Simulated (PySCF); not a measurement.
Gas-phase reaction: B(OH)3 + 3 B → 3 BO + BH3

Energies from PySCF, thermal terms from the rigid-rotor harmonic-oscillator model, ideal gas at 1 bar. † marks an energy on the PBE0/def2-TZVP geometry and frequencies; other levels use their own. 6-31G* has spherical d functions here. Open shells (unrestricted): B (multiplicity 2), BO (multiplicity 2); the rest are closed-shell singlets. Spin-orbit splitting is ignored; it lowers the true energy and changes the entropy of B.

| level | ΔH°(298 K), kJ |
|---|---|
| HF/6-31G* | -553 |
| M06-2X/def2-TZVP† | -612 |
| PBE/def2-TZVP† | -666 |
| PBE0/def2-SVP† | -630 |
| PBE0/def2-TZVP | [?] |
| LDA/def2-TZVP† | [?] |
| ωB97M-V/def2-TZVP† | [?] |

### Question
Fill in the missing entries.

### Answer

- PBE0/def2-TZVP, ΔH°(298 K), kJ: -607
- LDA/def2-TZVP†, ΔH°(298 K), kJ: -655
- ωB97M-V/def2-TZVP†, ΔH°(298 K), kJ: -572
